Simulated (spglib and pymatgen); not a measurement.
```cif
data_C2B4La2Ni4
_chemical_formula_sum 'La2 Ni4 B4 C2'
_space_group_name_H-M_alt 'I4/mmm'
_space_group_IT_number 139
_space_group_name_Hall '-I 4 2'
_cell_length_a 3.77841
_cell_length_b 3.77841
_cell_length_c 9.81839
_cell_angle_alpha 90.000
_cell_angle_beta 90.000
_cell_angle_gamma 90.000
loop_
_atom_site_label
_atom_site_type_symbol
_atom_site_symmetry_multiplicity
_atom_site_Wyckoff_symbol
_atom_site_fract_x
_atom_site_fract_y
_atom_site_fract_z
_atom_site_occupancy
La1 La 2 a 0.00000 0.00000 0.00000 1
Ni1 Ni 4 d 0.00000 0.50000 0.25000 1
B1 B 4 e 0.00000 0.00000 0.34813 1
C1 C 2 b 0.00000 0.00000 0.50000 1
```

Question: What layers does a cut along (110) meet, and what is the surface unit cell?

Answer: Surface mesh 5.343 Å × 5.589 Å, angle 118.6°, area 26.23 Å². The stacking repeats (up to a lateral shift) every 2.672 Å. Layers (atoms within 0.1 Å grouped), per mesh:

| layer | height (Å) | atoms | gap to next (Å) |
|---|---|---|---|
| 1 | 0.00 | Ni2 | 1.34 |
| 2 | 1.34 | B2 C La | 1.34 |

The structure is the DFT-relaxed one (GGA, GGA+U or r2SCAN) of Materials Project entry mp-568083. Worked out with spglib and pymatgen to 0.01 Å.
